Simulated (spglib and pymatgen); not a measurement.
**Sm2CdGe2: a form to analyse**

```
CELL_PARAMETERS angstrom
      7.42078     0.00000     0.00000
      0.00000     7.42078     0.00000
      0.00000     0.00000     4.27441
ATOMIC_POSITIONS crystal
  Sm 0.67942 0.17942 0.50000
  Sm 0.32058 0.82058 0.50000
  Sm 0.82058 0.67942 0.50000
  Sm 0.17942 0.32058 0.50000
  Cd 0.50000 0.50000 0.00000
  Cd 0.00000 0.00000 0.00000
  Ge 0.11962 0.61962 0.00000
  Ge 0.88038 0.38038 0.00000
  Ge 0.38038 0.11962 0.00000
  Ge 0.61962 0.88038 0.00000
```

Question: Convert this structure to an XYZ file.

Answer: 
```xyz
10
Lattice="7.4208 0.0000 0.0000 0.0000 7.4208 0.0000 0.0000 0.0000 4.2744" Properties=species:S:1:pos:R:3 pbc="T T T"
Sm     5.0418     1.3314     2.1372
Sm     2.3790     6.0893     2.1372
Sm     6.0893     5.0418     2.1372
Sm     1.3314     2.3790     2.1372
Cd     3.7104     3.7104     0.0000
Cd     0.0000     0.0000     0.0000
Ge     0.8877     4.5981     0.0000
Ge     6.5331     2.8227     0.0000
Ge     2.8227     0.8877     0.0000
Ge     4.5981     6.5331     0.0000
```

Coordinates from mp-1095083 of the Materials Project (computed, not measured). (spglib and pymatgen; tolerance 0.01 Å.)
